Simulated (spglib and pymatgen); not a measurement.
# TmGeRu structure problem

This cell was written in a non-standard basis with a shifted origin.

```xyz
12
Lattice="-6.9363 4.3596 0.0000 0.0000 4.3596 -7.1615 6.9363 -4.3596 -7.1615" Properties=species:S:1:pos:R:3 pbc="T T T"
Ge    -2.9076     5.9499    -7.6141
Ge    -3.5392     3.7701    -4.0334
Ge    -0.0710     3.7701    -9.1530
Ge     0.5606     1.5903    -5.5722
Ru     4.3709    -0.5895    -8.8290
Ru     0.9028     3.7701   -11.5189
Ru    -0.4132     1.5903    -7.9381
Ru     3.0550     1.5903   -12.4098
Tm     2.0696    -0.5895    -7.0042
Tm    -1.5800     1.5903    -3.4234
Tm    -1.3986     3.7701    -6.1822
Tm     1.8881     1.5903    -9.7629
```

Problem. What is the symmetry of this crystal? Give space group, standard cell and sites.

Solution. Orthorhombic, point group mmm, Pearson symbol oP12; the primitive cell holds 12 atoms. Sites, in one of the equivalent choices of origin:

Space group Pnma (No. 62); a = 6.9363 Å, b = 4.3596 Å, c = 7.1615 Å, α = β = γ = 90.00°

| atom | site | symmetry | x | y | z |
|---|---|---|---|---|---|
| Tm | 4c | .m. | 0.0131 | 0.7500 | 0.1926 |
| Ge | 4c | .m. | 0.2955 | 0.2500 | 0.1074 |
| Ru | 4c | .m. | 0.1551 | 0.2500 | 0.4378 |

Coordinates from mp-20888 of the Materials Project (computed, not measured). By spglib and pymatgen, symprec 0.01 Å.
